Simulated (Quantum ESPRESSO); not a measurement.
Worked example: self-consistent single point of BC₇ (P1, 8 atoms in the cell) in Quantum ESPRESSO

Level of theory: PBEsol, GBRV 1.5 ultrasoft (PBESOL) pseudopotentials (plane waves; Quantum ESPRESSO).

Input as run:

```fortran
&control
   calculation = 'scf',
   prefix = 'pwscf',
   outdir = './tmp/',
   pseudo_dir = './',
   tprnfor = .true.,
   tstress = .true.,
/
&system
   ibrav = 0,
   nat = 8,
   ntyp = 2,
   ecutwfc = 40,
   ecutrho = 200,
   occupations = 'smearing',
   smearing = 'gaussian',
   degauss = 0.0147,
/
&electrons
   conv_thr = 1e-10,
   mixing_beta = 0.4,
/
ATOMIC_SPECIES
B     10.8100  b_pbesol_v1.4.uspp.F.UPF
C     12.0110  c_pbesol_v1.2.uspp.F.UPF
ATOMIC_POSITIONS crystal
B     0.0039660000   -0.0034260000    0.3221530000
C     0.0028500000    0.0014760000    0.5110780000
C     0.3335240000    0.6593220000   -0.0024760000
C     0.3431280000    0.6750000000    0.8195190000
C     0.6644410000    0.3384050000    0.7534910000
C     0.6423840000    0.3164380000    0.5726490000
C     0.6739370000    0.3281880000    0.0659670000
C     0.6691040000    0.3512640000    0.2400900000
K_POINTS automatic
10 10 3  0 0 0
CELL_PARAMETERS angstrom
   2.5358200000     0.0000000000     0.0000000000
  -1.2679100000     2.1960850000     0.0000000000
   0.0000000000     0.0000000000     8.5222700000
```

Output (repeated stretches shortened):

```
     G-vector sticks info
     --------------------
     sticks:   dense  smooth     PW     G-vecs:    dense   smooth      PW
     Sum         313     253     85                15337    11033    2005

     bravais-lattice index     =            0
     lattice parameter (alat)  =       4.7920  a.u.
     unit-cell volume          =     320.2724 (a.u.)^3
     number of atoms/cell      =            8
     number of atomic types    =            2
     number of electrons       =        31.00
     number of Kohn-Sham states=           20
     kinetic-energy cutoff     =      40.0000  Ry
     charge density cutoff     =     200.0000  Ry
     scf convergence threshold =      1.0E-10
     mixing beta               =       0.4000
     number of iterations used =            8  plain     mixing
     Exchange-correlation= SLA  PW   PSX  PSC
                           (   1   4  10   8   0   0   0)

     crystal axes: (cart. coord. in units of alat)
               a(1) = (   1.000000   0.000000   0.000000 )
               a(2) = (  -0.500000   0.866026   0.000000 )
               a(3) = (   0.000000   0.000000   3.360755 )

     reciprocal axes: (cart. coord. in units 2 pi/alat)
               b(1) = (  1.000000  0.577350 -0.000000 )
               b(2) = (  0.000000  1.154700  0.000000 )
               b(3) = (  0.000000 -0.000000  0.297552 )

     ./b_pbesol_v1.4.uspp.F.UPF
     Pseudo is Ultrasoft + core correction, Zval =  3.0
     Using radial grid of  781 points,  4 beta functions with:
     Q(r) pseudized with  8 coefficients,  rinner =    1.100   1.100   1.100

     ./c_pbesol_v1.2.uspp.F.UPF
     Pseudo is Ultrasoft + core correction, Zval =  4.0
     Using radial grid of  721 points,  4 beta functions with:
     Q(r) pseudized with  8 coefficients,  rinner =    1.100   1.100   1.100

     atomic species   valence    mass     pseudopotential
     B                 3.00    10.81000     B ( 1.00)
     C                 4.00    12.01100     C ( 1.00)

     No symmetry found

   Cartesian axes

     site n.     atom                  positions (alat units)
         1        B      tau(   1) = (   0.0056790  -0.0029670   1.0826773  )
         2        C      tau(   2) = (   0.0021120   0.0012783   1.7176080  )
         3        C      tau(   3) = (   0.0038630   0.5709897  -0.0083212  )
         4        C      tau(   4) = (   0.0056280   0.5845673   2.7542027  )
         5        C      tau(   5) = (   0.4952385   0.2930674   2.5322987  )
         6        C      tau(   6) = (   0.4841650   0.2740434   1.9245330  )
         7        C      tau(   7) = (   0.5098430   0.2842192   0.2216989  )
         8        C      tau(   8) = (   0.4934720   0.3042036   0.8068837  )

     number of k points=   152  Gaussian smearing, width (Ry)=  0.0147

     Number of k-points >= 100: set verbosity='high' to print them.

     Dense  grid:    15337 G-vectors     FFT dimensions: (  24,  24,  75)

     Smooth grid:    11033 G-vectors     FFT dimensions: (  20,  20,  72)

     Initial potential from superposition of free atoms

     starting charge      30.9994, renormalised to      31.0000

     Self-consistent Calculation

     iteration #  1     ecut=    40.00 Ry     beta= 0.40
     Davidson diagonalization with overlap
     ethr =  1.00E-02,  avg # of iterations =  2.5

     total energy              =     -86.53779278 Ry
     estimated scf accuracy    <       0.57734002 Ry

     iteration #  2     ecut=    40.00 Ry     beta= 0.40
     Davidson diagonalization with overlap
     ethr =  1.86E-03,  avg # of iterations =  3.8

     total energy              =     -86.54687770 Ry
     estimated scf accuracy    <       0.45908486 Ry

     iteration #  3     ecut=    40.00 Ry     beta= 0.40
     Davidson diagonalization with overlap
     ethr =  1.48E-03,  avg # of iterations =  2.1

     total energy              =     -86.57904793 Ry
     estimated scf accuracy    <       0.09239291 Ry

   [... 9 blocks of this kind left out ...]

     iteration # 13     ecut=    40.00 Ry     beta= 0.40
     Davidson diagonalization with overlap
     ethr =  1.07E-11,  avg # of iterations =  2.0

     total energy              =     -86.59163865 Ry
     estimated scf accuracy    <          5.5E-10 Ry

     iteration # 14     ecut=    40.00 Ry     beta= 0.40
     Davidson diagonalization with overlap
     ethr =  1.77E-12,  avg # of iterations =  2.0

     End of self-consistent calculation

     Number of k-points >= 100: set verbosity='high' to print the bands.

     the Fermi energy is    11.7162 ev

!    total energy              =     -86.59163865 Ry
     estimated scf accuracy    <          2.3E-11 Ry
     smearing contrib. (-TS)   =      -0.00158305 Ry
     internal energy E=F+TS    =     -86.59005560 Ry

     The total energy is F=E-TS. E is the sum of the following terms:
     one-electron contribution =      26.73515310 Ry
     hartree contribution      =       8.64732769 Ry
     xc contribution           =     -28.44716259 Ry
     ewald contribution        =     -93.52537379 Ry

     convergence has been achieved in  14 iterations

     Forces acting on atoms (cartesian axes, Ry/au):

     atom    1 type  1   force =    -0.00640953    0.01352345    0.00490945
     atom    2 type  2   force =    -0.04515089   -0.03137031    0.00098477
     atom    3 type  2   force =     0.01138735    0.01448687    0.06020179
     atom    4 type  2   force =    -0.02558150   -0.01705432   -0.05944258
     atom    5 type  2   force =     0.01841441   -0.00145780    0.03001753
     atom    6 type  2   force =     0.05437754    0.04295202    0.01568630
     atom    7 type  2   force =    -0.02026676    0.00348585   -0.03621593
     atom    8 type  2   force =     0.01322939   -0.02456576   -0.01614134

     Total force =     0.144145     Total SCF correction =     0.000005

          total   stress  (Ry/bohr**3)                   (kbar)     P=      -56.94
  -0.00045371   0.00009703   0.00003359          -66.74       14.27        4.94
   0.00009703  -0.00032831   0.00000018           14.27      -48.30        0.03
   0.00003359   0.00000018  -0.00037915            4.94        0.03      -55.78

   JOB DONE.
```

The run converged in 14 iterations.

The starting cell comes from a database of computed structures (which also holds hypothetical and non-ambient phases and stackings), without a prior relaxation at this level. Its atoms were displaced at random from the sites of space group no. 156. With a pressure of about -6 GPa the cell is away from its equilibrium volume at this level. Forces in this geometry exceed 1 eV/Å.

Cost on one core of a shared machine: roughly 70 s.
